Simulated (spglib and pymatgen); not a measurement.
**Pr₂Ga₅Cu₃: a form to analyse**

Space group P-4m2 (No. 115); a = b = 4.2180 Å, c = 10.2637 Å, α = β = γ = 90.00°

```csv
atom,site,symmetry,x,y,z
Pr,2g,2mm.,0.0000,0.5000,0.2564
Ga,2g,2mm.,0.5000,0.0000,0.1358
Ga,2g,2mm.,0.5000,0.0000,0.3811
Ga,1b,-4m2,0.5000,0.5000,0.0000
Cu,1d,-4m2,0.0000,0.0000,0.5000
Cu,1a,-4m2,0.0000,0.0000,0.0000
Cu,1c,-4m2,0.5000,0.5000,0.5000
```

### Question
List the strongest reflections for Cu Kα radiation (λ = 1.54184 Å).

### Answer
Simulated powder pattern, Cu Kα, λ = 1.54184 Å (kinematic, ideal powder, no thermal factors, no anomalous dispersion; the 30 strongest lines at most, above 1 %, up to 2θ = 90°):

```json
[
 {"2θ (°)": "22.79", "d (Å)": "3.901", "I/Imax (%)": "4.2", "hkl": "(101)"},
 {"2θ (°)": "29.96", "d (Å)": "2.983", "I/Imax (%)": "20", "hkl": "(110)"},
 {"2θ (°)": "33.73", "d (Å)": "2.657", "I/Imax (%)": "75", "hkl": "(103)"},
 {"2θ (°)": "34.79", "d (Å)": "2.579", "I/Imax (%)": "100", "hkl": "(112)"},
 {"2θ (°)": "34.97", "d (Å)": "2.566", "I/Imax (%)": "5.6", "hkl": "(004)"},
 {"2θ (°)": "41.18", "d (Å)": "2.192", "I/Imax (%)": "2.2", "hkl": "(104)"},
 {"2θ (°)": "42.88", "d (Å)": "2.109", "I/Imax (%)": "62", "hkl": "(200)"},
 {"2θ (°)": "46.70", "d (Å)": "1.945", "I/Imax (%)": "11", "hkl": "(114)"},
 {"2θ (°)": "49.11", "d (Å)": "1.855", "I/Imax (%)": "1.1", "hkl": "(211)"},
 {"2θ (°)": "49.38", "d (Å)": "1.846", "I/Imax (%)": "27", "hkl": "(105)"},
 {"2θ (°)": "55.64", "d (Å)": "1.652", "I/Imax (%)": "35", "hkl": "(213)"},
 {"2θ (°)": "56.48", "d (Å)": "1.629", "I/Imax (%)": "5.4", "hkl": "(204)"},
 {"2θ (°)": "60.96", "d (Å)": "1.520", "I/Imax (%)": "1.3", "hkl": "(214)"},
 {"2θ (°)": "62.26", "d (Å)": "1.491", "I/Imax (%)": "20", "hkl": "(220)"},
 {"2θ (°)": "62.60", "d (Å)": "1.484", "I/Imax (%)": "15", "hkl": "(116)"},
 {"2θ (°)": "67.43", "d (Å)": "1.389", "I/Imax (%)": "21", "hkl": "(215)"},
 {"2θ (°)": "70.62", "d (Å)": "1.334", "I/Imax (%)": "3.5", "hkl": "(310)"},
 {"2θ (°)": "72.71", "d (Å)": "1.300", "I/Imax (%)": "7.8", "hkl": "(303)"},
 {"2θ (°)": "73.34", "d (Å)": "1.291", "I/Imax (%)": "21", "hkl": "(312)"},
 {"2θ (°)": "73.44", "d (Å)": "1.289", "I/Imax (%)": "2.4", "hkl": "(224)"},
 {"2θ (°)": "73.87", "d (Å)": "1.283", "I/Imax (%)": "5.3", "hkl": "(008)"},
 {"2θ (°)": "81.29", "d (Å)": "1.183", "I/Imax (%)": "3.5", "hkl": "(314)"},
 {"2θ (°)": "81.71", "d (Å)": "1.179", "I/Imax (%)": "1.8", "hkl": "(118)"},
 {"2θ (°)": "83.30", "d (Å)": "1.160", "I/Imax (%)": "5.8", "hkl": "(305)"},
 {"2θ (°)": "88.29", "d (Å)": "1.107", "I/Imax (%)": "9.6", "hkl": "(323)"},
 {"2θ (°)": "89.39", "d (Å)": "1.096", "I/Imax (%)": "13", "hkl": "(208)"}
]
```

Coordinates from mp-1219852 of the Materials Project (computed, not measured). By spglib and pymatgen, symprec 0.01 Å.
